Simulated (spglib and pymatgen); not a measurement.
Consider the following.

```
CELL_PARAMETERS angstrom
     -1.96531     1.96531     7.89622
      1.96531    -1.96531     7.89622
      1.96531     1.96531    -7.89622
ATOMIC_POSITIONS crystal
  Mg 0.12357 0.12357 0.00000
  Mg 0.87643 0.87643 0.00000
  Pd 0.00000 0.50000 0.50000
  Pd 0.50000 0.00000 0.50000
  Pd 0.25000 0.75000 0.50000
  Pd 0.75000 0.25000 0.50000
  Pd 0.37467 0.37467 0.00000
  Pd 0.62533 0.62533 0.00000
```

Task: Find the space group, the conventional cell and the occupied Wyckoff positions.

Result: Tetragonal, point group 4/mmm, Pearson symbol tI16; the primitive cell holds 8 atoms. Sites, in one of the equivalent choices of origin:

Space group I4/mmm (No. 139); a = 3.9306 Å, b = 3.9306 Å, c = 15.7924 Å, α = 90.00°, β = 90.00°, γ = 90.00°

| atom | site | symmetry | x | y | z |
|---|---|---|---|---|---|
| Mg | 4e | 4mm | 0.0000 | 0.0000 | 0.1236 |
| Pd | 4c | mmm. | 0.0000 | 0.5000 | 0.0000 |
| Pd | 4d | -4m2 | 0.0000 | 0.5000 | 0.2500 |
| Pd | 4e | 4mm | 0.0000 | 0.0000 | 0.3747 |

The structure is the DFT-relaxed one (GGA, GGA+U or r2SCAN) of Materials Project entry mp-12742. Worked out with spglib and pymatgen to 0.01 Å.
